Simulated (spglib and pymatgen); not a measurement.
**K2Pd(NO3)4: one structure**

Consider the following.

```
CELL_PARAMETERS angstrom
      8.00216     0.00000     0.00000
      0.00000     7.66150     0.00000
     -1.58488     0.00000     9.47565
ATOMIC_POSITIONS crystal
  K  0.34910 0.06390 0.66940
  K  0.65090 0.93610 0.33060
  K  0.65090 0.56390 0.83060
  K  0.34910 0.43610 0.16940
  Pd 0.00000 0.00000 0.00000
  Pd 0.00000 0.50000 0.50000
  N  0.18070 0.05200 0.28710
  N  0.81930 0.94800 0.71290
  N  0.81930 0.55200 0.21290
  N  0.18070 0.44800 0.78710
  N  0.67320 0.14750 0.03060
  N  0.32680 0.85250 0.96940
  N  0.32680 0.64750 0.46940
  N  0.67320 0.35250 0.53060
  O  0.15990 0.12190 0.15880
  O  0.84010 0.87810 0.84120
  O  0.84010 0.62190 0.34120
  O  0.15990 0.37810 0.65880
  O  0.08410 0.93680 0.31610
  O  0.91590 0.06320 0.68390
  O  0.91590 0.43680 0.18390
  O  0.08410 0.56320 0.81610
  O  0.30360 0.11220 0.37180
  O  0.69640 0.88780 0.62820
  O  0.69640 0.61220 0.12820
  O  0.30360 0.38780 0.87180
  O  0.79520 0.04670 0.09670
  O  0.20480 0.95330 0.90330
  O  0.20480 0.54670 0.40330
  O  0.79520 0.45330 0.59670
  O  0.54920 0.16870 0.09310
  O  0.45080 0.83130 0.90690
  O  0.45080 0.66870 0.40690
  O  0.54920 0.33130 0.59310
  O  0.68570 0.21290 0.91480
  O  0.31430 0.78710 0.08520
  O  0.31430 0.71290 0.58520
  O  0.68570 0.28710 0.41480
```

What is the symmetry of this crystal? Give space group, standard cell and sites.

Monoclinic, point group 2/m, Pearson symbol mP38; the primitive cell holds 38 atoms. Sites, in one of the equivalent choices of origin:

Space group P2₁/c (No. 14); a = 8.0022 Å, b = 7.6615 Å, c = 9.6073 Å, α = 90.00°, β = 99.50°, γ = 90.00°

| atom | site | symmetry | x | y | z |
|---|---|---|---|---|---|
| K | 4e | 1 | 0.3491 | 0.4361 | 0.1694 |
| Pd | 2a | -1 | 0.0000 | 0.0000 | 0.0000 |
| N | 4e | 1 | 0.1807 | 0.0520 | 0.2871 |
| N | 4e | 1 | 0.6732 | 0.1475 | 0.0306 |
| O | 4e | 1 | 0.1599 | 0.1219 | 0.1588 |
| O | 4e | 1 | 0.0841 | 0.9368 | 0.3161 |
| O | 4e | 1 | 0.3036 | 0.1122 | 0.3718 |
| O | 4e | 1 | 0.7952 | 0.0467 | 0.0967 |
| O | 4e | 1 | 0.5492 | 0.1687 | 0.0931 |
| O | 4e | 1 | 0.3143 | 0.7871 | 0.0852 |

The structure is the DFT-relaxed one (GGA, GGA+U or r2SCAN) of Materials Project entry mp-1197132. By spglib and pymatgen, symprec 0.01 Å.
